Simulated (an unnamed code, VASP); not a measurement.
# Cross-check of Ta2NO2 (Ta2NO2 MXene monolayer) between VASP and the unnamed code

Aim: how closely do two programs agree when they are given the same cell, functional and k mesh? The structure shown is the start of the unnamed-code relaxation below; VASP solves that cell, so the two are compared at the walk's first step.

Method: plane waves, with VASP 6.6.1 beside it; PBE, in the unnamed code.

### 1. The structure

The cell holds 5 atoms: 2 O, 2 Ta and 1 N. Cell: a = 3.155 Å, b = 3.155 Å, c = 33.643 Å, α = 90.0°, β = 90.0°, γ = 120.0°. Vacuum lies along c. The height across the vacuum is the one that the program set for its solve, not the one typed.

Structure file:

```cif
data_structure
_symmetry_space_group_name_H-M 'P 1'
_symmetry_Int_Tables_number 1
_cell_length_a 3.1546
_cell_length_b 3.1546
_cell_length_c 33.6434
_cell_angle_alpha 90.000
_cell_angle_beta 90.000
_cell_angle_gamma 120.000
_cell_volume 289.94
loop_
_atom_site_label
_atom_site_type_symbol
_atom_site_fract_x
_atom_site_fract_y
_atom_site_fract_z
_atom_site_occupancy
O1 O 0.33333 0.66667 0.20806 1
O2 O 0.66667 0.33333 0.35435 1
Ta3 Ta 0.66667 0.33333 0.24421 1
Ta4 Ta 0.33333 0.66667 0.31821 1
N5 N 0.00000 0.00000 0.28121 1
```

### 2. The unnamed code: relaxation, PBE

The unnamed code runs on its default PAW (the set named soft_2) files.

The two programs are compared at the cell with which this relaxation starts, whose forces are those of its first step.

Input file input.yaml:

```yaml
crystal:
  lattice:
    - [3.15458, 0.0, 0.0]
    - [-1.57729, 2.7319464183, 0.0]
    - [0.0, 0.0, 18.9216887729]
  atoms:
    - { symbol: O, position: [0.3333333333, 0.6666666667, 0.3699458375] }
    - { symbol: Ta, position: [0.6666666667, 0.3333333333, 0.4342176464], spin: 1.0 }
    - { symbol: "N", position: [0.0, 0.0, 0.5] }
    - { symbol: Ta, position: [0.3333333333, 0.6666666667, 0.5657823536], spin: 1.0 }
    - { symbol: O, position: [0.6666666667, 0.3333333333, 0.6300541625] }
  periodic: [true, true, false]
magnetization:
  spin_polarized: true
kpoints:
  mp_grid: { grid: [12, 12, 1] }
hamiltonian:
  xc: pbe
scf:
  occupations: { method: fermi_dirac, width: 0.05 }
relax:
  f_tol: 0.01
  max_steps: 90
  cell: {}
```

The run is started by

```bash
> dft run input.yaml --threads 4 --pin off --max-ram 8192MiB --backend cpu --events-out ev --progress --plain --runs-dir out
```

Numbers of over 12 decimals in the logs are rounded to 6 here.

The program printed:

```text
Warning: crystal.periodic: the lattice vector that does not repeat stood 0.000° off the slab's normal, 18.922 Å along it as the deck builds it. The run solves the slab on a vector along the normal, 33.643 Å long, with every atom where it was (on the deck's vector they left 14.00 Å outside them, and the widest stretch free of ions among them is 1.24 Å). A fractional position that the run reports is one of the run's ce [...]
crystal.periodic: the lattice vector that does not repeat stood 0.000° off the slab's normal, 18.922 Å along it as the deck builds it. The run solves the slab on a vector along the normal, 33.643 Å long, with every atom where it was (on the deck's vector they left 14.00 Å outside them, and the widest stretch free of ions among them is 1.24 Å). A fractional position that the run reports is one of the run's cell, which [...]
Engine: dft, x86_64-unknown-linux-gnu
Pseudopotentials: kind: paw
Pseudopotential: O, paw, valence charge 6, recommended cutoff 420 eV (normal), O.paw
Pseudopotential: Ta, paw, valence charge 13, recommended cutoff 420 eV (normal), Ta.paw
Pseudopotential: N, paw, valence charge 5, recommended cutoff 420 eV (normal), N.paw
Functional definition: PBE
  parameter kappa = 0.804
  parameter beta = 0.066725
  exchange = pbe_x(kappa = kappa, mu = beta*pi^2/3)
  correlation = pbe_c(beta = beta)
Crystal: 5 atoms, lattice volume = 289.943 Å³
Basis set: ecut = 420 eV, 5597 PW (Γ), exchange–correlation on 48×48×450 points (8 copies of the dense FFT grid, shifted against one another)
Bands: 28, of which v1, the nominal top of the filled ones, is band 22 counted from 1 (21 counted from 0)
Symmetry: 12 space group operations
Space group: P-3m1 (ITA 164), of the structure as read, at distance tolerance 6.6e-5 Å
Magnetic group: BNS 164.85 (UNI 1315), of the structure as read, at distance tolerance 6.6e-5 Å
k-points: 19 of 144
Non-local potential: O, projectors of the file, l = 0: 2, l = 1: 2, l = 2: 1
Non-local potential: Ta, projectors of the file, l = 0: 3, l = 1: 2, l = 2: 2, l = 3: 1
Non-local potential: N, projectors of the file, l = 0: 2, l = 1: 2, l = 2: 1
PAW form: soft (Blöchl's): semilocal exchange-correlation on the pseudo side does not see the compensation charge
PAW one-centre angular grid: O, 110 points (default); XC on 64 Gauss nodes
PAW one-centre angular grid: Ta, 590 points (default); XC on 64 Gauss nodes
PAW one-centre angular grid: N, 110 points (default); XC on 64 Gauss nodes
Initial density: superposition of atomic densities (neutral atoms: chi_scale 0, normalization atom)
Starting moments: Σ|m| = 2 μB on 2 of 5 sites
[...]
Crystal: 5 atoms, lattice volume = 286.459 Å³
iter 1 solved again at ethr=7.34e-9 eV; its pass at ethr=3.10e-3 eV (dr2=3.16e-6 eV) is discarded
SCF iter   1: F=—  HF=-21387.470195 eV  |F-HF|=—  |Δ(HF+E_count)|=         —  Δρ=1.77e-5 (↑1.77e-5 ↓1.72e-5)  dr2=3.45e-6  dr2_m=5.38e-8  M=0.000 μB ∫|m|=0.000 μB  β_m=0.65  ethr=7.34e-9  ⟨swp⟩=5.9  Hψ=9958  notcnv=0
preconditioner: auto → LDOS  [metal: Δε(μ)=0.032 eV  Ē_g=10.929 eV  σ=0.050 eV  W_gap=0.16  n_scr=18 (ndim 8)  ℏωp=11.4 eV  f_vac=0.780  D(μ)=2.12/eV (n_scr^D=12)]
spin=Collinear: LDOS preconditioning applied to the charge; magnetization (m = ρ↑ − ρ↓) channel mixes plain (no charge-response kernel on spin).
SCF iter   2: F=—  HF=-21387.470194 eV  |F-HF|=—  |Δ(HF+E_count)|=   5.08e-7  Δρ=6.92e-6 (↑6.92e-6 ↓6.14e-6)  dr2=3.53e-7  dr2_m=1.36e-8  M=0.000 μB ∫|m|=0.000 μB  β_m=0.54  ethr=7.34e-9  ⟨swp⟩=3.3  Hψ=1765  notcnv=0
SCF iter   3: F=—  HF=-21387.470194 eV  |F-HF|=—  |Δ(HF+E_count)|=   2.50e-7  Δρ=2.77e-6 (↑2.77e-6 ↓2.31e-6)  dr2=4.57e-8  dr2_m=2.90e-9  M=0.000 μB ∫|m|=0.000 μB  β_m=0.71  ethr=8.22e-10  ⟨swp⟩=3.3  Hψ=2028  notcnv=0
SCF iter   4: F=—  HF=-21387.470195 eV  |F-HF|=—  |Δ(HF+E_count)|=   4.34e-7  Δρ=7.30e-7 (↑6.55e-7 ↓7.30e-7)  dr2=4.81e-9  dr2_m=1.34e-10  M=0.000 μB ∫|m|=0.000 μB  β_m=0.65  ethr=1.06e-10  ⟨swp⟩=3.4  Hψ=2494  notcnv=0
iter 5 did not close the SCF: its close was put off for a magnetic moment that had not settled (scf_convergence_deferred on its scf_iter line)
SCF iter   5: F=-21387.470195 eV  HF=-21387.470195 eV  |F-HF|=1.04e-8  |Δ(HF+E_count)|=   3.90e-8  Δρ=2.04e-7 (↑2.04e-7 ↓1.99e-7)  dr2=1.05e-10  dr2_m=5.53e-11  M=0.000 μB ∫|m|=0.000 μB  β_m=0.79  ethr=1.12e-11  ⟨swp⟩=3.8  Hψ=5228  notcnv=0
SCF iter   6: F=-21387.470195 eV  HF=-21387.470195 eV  |F-HF|=2.18e-11  |Δ(HF+E_count)|=   1.02e-8  Δρ=5.44e-8 (↑3.26e-8 ↓5.44e-8)  dr2=4.09e-12  dr2_m=3.90e-12  M=0.000 μB ∫|m|=0.000 μB  ethr=1.00e-12  ⟨swp⟩=3.0  Hψ=3825  notcnv=0
the starting moments were not kept: the SCF closed with an absolute magnetisation of 4.2e-6 μB, where they sum to 2 μB in size (2 sites). That is at most 0.1 of that sum. Measured as dr2_m measures the in/out step, that magnetisation stands 1.5e-12 eV from none, at or under the dr2_threshold of 8.3e-9 eV: it is no larger than a step whose dr2_m would equal this threshold.
SCF 6 converged in 6 iterations: F = -21387.470195 eV  dr2 = 4.09e-12
relax step   6: F+E_penalty+E_count = -21387.47019484 eV  Δ(F+E_penalty+E_count) = -9.808e-5 eV  max|allowed force component| = 1.400e-3 eV/Å  Δτ_max = 0.0004 Å  P = -0.014 N/m  Ω = 286.459 Å³  energy of the carried Pulay correction = +8.829e-5 eV  fix = [c, alpha, beta]  reactions: c -0.000 N/m  (6 SCF iters, dr2 threshold 8.28e-9 eV, accepted)
iter 1 solved again at ethr=4.87e-7 eV; its pass at ethr=3.10e-3 eV (dr2=2.10e-4 eV) is discarded
SCF iter   1: F=—  HF=-21387.470314 eV  |F-HF|=—  |Δ(HF+E_count)|=         —  Δρ=7.86e-7 (↑7.73e-7 ↓7.86e-7)  dr2=5.21e-9  dr2_m=4.82e-12  M=0.000 μB ∫|m|=0.000 μB  β_m=0.65  ethr=4.87e-7  ⟨swp⟩=6.9  Hψ=14208  notcnv=0
eigensolver tolerance schedule: the retry pair's looser diagonalisation over-reported the residual by 40223.44 of it (diagonalisation noise at an unbounded share of the residual, at the tolerance the schedule requests for it); recorded, not acted on — ethr = c·dr2/N_el stays at c = 1.0e-1
preconditioner: auto → LDOS  [metal: Δε(μ)=0.032 eV  Ē_g=10.928 eV  σ=0.050 eV  W_gap=0.16  n_scr=18 (ndim 8)  ℏωp=11.4 eV  f_vac=0.780  D(μ)=2.12/eV (n_scr^D=12)]
spin=Collinear: LDOS preconditioning applied to the charge; magnetization (m = ρ↑ − ρ↓) channel mixes plain (no charge-response kernel on spin).
SCF iter   2: F=—  HF=-21387.470119 eV  |F-HF|=—  |Δ(HF+E_count)|=   1.96e-4  Δρ=5.65e-7 (↑5.65e-7 ↓5.58e-7)  dr2=3.98e-9  dr2_m=1.43e-12  M=0.000 μB ∫|m|=0.000 μB  β_m=0.34  ethr=1.21e-11  ⟨swp⟩=7.9  Hψ=5529  notcnv=0
SCF iter   3: F=—  HF=-21387.470119 eV  |F-HF|=—  |Δ(HF+E_count)|=  7.06e-10  Δρ=3.95e-7 (↑3.95e-7 ↓3.91e-7)  dr2=1.16e-9  dr2_m=1.61e-12  M=0.000 μB ∫|m|=0.000 μB  β_m=0.67  ethr=9.25e-12  ⟨swp⟩=2.5  Hψ=1495  notcnv=0
SCF iter   4: F=—  HF=-21387.470119 eV  |F-HF|=—  |Δ(HF+E_count)|=  1.46e-11  Δρ=2.79e-7 (↑2.78e-7 ↓2.79e-7)  dr2=1.01e-9  dr2_m=1.92e-13  M=0.000 μB ∫|m|=0.000 μB  β_m=0.62  ethr=2.69e-12  ⟨swp⟩=4.4  Hψ=3039  notcnv=0
SCF iter   5: F=—  HF=-21387.470119 eV  |F-HF|=—  |Δ(HF+E_count)|=  3.64e-12  Δρ=1.57e-7 (↑1.56e-7 ↓1.57e-7)  dr2=3.30e-10  dr2_m=6.97e-14  M=0.000 μB ∫|m|=0.000 μB  β_m=0.81  ethr=2.34e-12  ⟨swp⟩=2.7  Hψ=1584  notcnv=0
SCF iter   6: F=—  HF=-21387.470119 eV  |F-HF|=—  |Δ(HF+E_count)|=  1.46e-11  Δρ=7.69e-8 (↑7.62e-8 ↓7.69e-8)  dr2=8.69e-11  dr2_m=9.69e-15  M=0.000 μB ∫|m|=0.000 μB  β_m=0.73  ethr=1.00e-12  ⟨swp⟩=2.9  Hψ=1868  notcnv=0
SCF iter   7: F=—  HF=-21387.470119 eV  |F-HF|=—  |Δ(HF+E_count)|=  3.64e-12  Δρ=4.57e-8 (↑4.56e-8 ↓4.57e-8)  dr2=3.30e-11  dr2_m=1.65e-15  M=0.000 μB ∫|m|=0.000 μB  β_m=0.74  ethr=1.00e-12  ⟨swp⟩=1.3  Hψ=1102  notcnv=0
SCF iter   8: F=-21387.470119 eV  HF=-21387.470119 eV  |F-HF|=3.64e-11  |Δ(HF+E_count)|=  4.00e-11  Δρ=1.64e-8 (↑1.59e-8 ↓1.64e-8)  dr2=2.90e-12  dr2_m=1.41e-15  M=0.000 μB ∫|m|=0.000 μB  ethr=1.00e-12  ⟨swp⟩=10.6  Hψ=7014  notcnv=0
the starting moments were not kept: the SCF closed with an absolute magnetisation of 7.4e-8 μB, where they sum to 2 μB in size (2 sites). That is at most 0.1 of that sum. Measured as dr2_m measures the in/out step, that magnetisation stands 4.7e-16 eV from none, at or under the dr2_threshold of 2.2e-11 eV: it is no larger than a step whose dr2_m would equal this threshold.
SCF 7 converged in 8 iterations: F = -21387.470119 eV  dr2 = 2.90e-12
relax step   7: F+E_penalty+E_count = -21387.47011867 eV  Δ(F+E_penalty+E_count) = +7.617e-5 eV  max|allowed force component| = 1.402e-3 eV/Å  Δτ_max = 0.0000 Å  P = -0.015 N/m  Ω = 286.459 Å³  fix = [c, alpha, beta]  reactions: c -0.000 N/m  stress off target by 1.52e-2 N/m on what of the cell is left free  SCF on the basis re-selected at this cell (its energy is not comparable with the rows above)  (8 SCF iters)
basis re-selected at this cell: Δ(F+E_penalty+E_count) = +7.617e-5 eV, ΔP = -0.001 N/m vs the last step (what re-selecting the basis moved, of the pressure what is left beyond the Pulay correction that the steps carried, after the strain that the cell walked since its last selection, with what the two solves' SCF thresholds leave and, on support functions, any second-order correction that the steps lacked; it is no m [...]
SCF converged after 8 iterations
Magnetization: 0.0000 μB (21.5000 up, 21.5000 down)
Absolute magnetization: 0.0000 μB (∫|ρ↑−ρ↓|, with the PAW one-centre terms)
Spin contamination: 0.0000 ħ² per cell (⟨S²⟩ above its minimum at these occupations)
Per-site moments (μB) at R_I (Å): [(-2.823053925560794e-9, 0.869928), (1.1968124174605166e-8, 0.869928), (-3.6304293900422683e-9, 0.893992), (1.1968124144970169e-8, 0.869928), (-2.8230538914751933e-9, 0.869928)]
Free energy (F): -21387.470119 eV
Harris-Foulkes:  -21387.470119 eV  (|F-HF|=3.64e-11)
Internal energy: -21387.454132 eV  (E = F + TS)
E sigma→0 (E₀):  -21387.462125 eV
Entropy (-TS):   -0.015987 eV (-3.197 meV/atom)
Fermi energy:    -5.211494 eV
--- Per-component energies (eV) ---
  E_band       = -1163.654579
  E_kinetic    = 1215.684006
  E_local      = -131227.014088  (includes V_loc(G=0)·N_el)
  E_nonlocal   = 169.803880
  E_hartree    = 64834.436734
  E_xc         = -645.726972
  E_vxc        = -674.362723  (∫ρ·V_xc dr)
  E_paw        = -17236.725021  (= ΣΔE_a)
  E_vpaw       = -316.644764  (= ΣTr[D̂ρ^β])
  E_aug_tail   = 0.005346  (compensation charges beyond the density's cutoff)
  E_ewald      = 61502.081984
  E_smearing   = -0.015987  (= −TS)
  E_closure    = -0.000000  (closes the sum)
  Σ components = -21387.470119   (vs F -21387.470119, Δ=0.00e0)
--- Forces (eV/Å), atoms counted from 1 ---
  atom   1  O      0.00000000     0.00000000     0.00008185
  atom   2  Ta     0.00000000     0.00000000     0.00140164
  atom   3  N      0.00000000     0.00000000     0.00000000
  atom   4  Ta     0.00000000     0.00000000    -0.00140164
  atom   5  O     -0.00000000     0.00000000    -0.00008185
  max |Σ_I F_I| component: 1.62e-17 eV/Å
--- 2D stress c σ (N/m, compression-positive) ---
       -0.015155       0.000000      -0.000000
        0.000000      -0.015155      -0.000000
       -0.000000      -0.000000      -0.000000
  P = ½ c Tr σ = -0.0152 N/m
--- Relaxed structure (5 steps of the walk, 5 accepted, 2 SCFs on fresh bases) ---
  F+E_penalty+E_count = -21387.47011867 eV   max|allowed force component| = 1.402e-3 eV/Å   (the final SCF, on the basis selected at the relaxed cell)
  cell:  # Å, volume = 286.4591 Å³
    - [3.135568, 0, 0]
    - [-1.567784, 2.715482, 0]
    - [0, 0, 33.643378]
  atoms:
    - { symbol: O, position: [0.333333, 0.666667, 0.213639] }
    - { symbol: Ta, position: [0.666667, 0.333333, 0.245793] }
    - { symbol: N, position: [0, 0, 0.281210] }
    - { symbol: Ta, position: [0.333333, 0.666667, 0.316626] }
    - { symbol: O, position: [0.666667, 0.333333, 0.348781] }
```

The job ended after 24 s (4 threads of AMD EPYC 9R14 (Zen 4), shared host; peak memory 0.85 GiB).

Reading the cycles: dr2 is the Hartree energy of the density residual (eV), the measure of convergence; HF is the Harris–Foulkes estimate of the energy, which meets the free energy F at convergence.

(Part 1 of 2 ends here.)

[Lines on the potential files, build, host, timing and source positions are cut from VASP's logs without a mark.]

[Logs are printed without paths, hosts, clocks, repeated set-up lines and the standing remarks that a program may print on its own settings, such as how far it seeks lower states.]

[Hosts, paths, dates, database ids (printed as entryN), source tags and the programs' standing remarks are cut or masked in the printed files.]

[VASP runs that did not converge can be left out without a line of their own.]
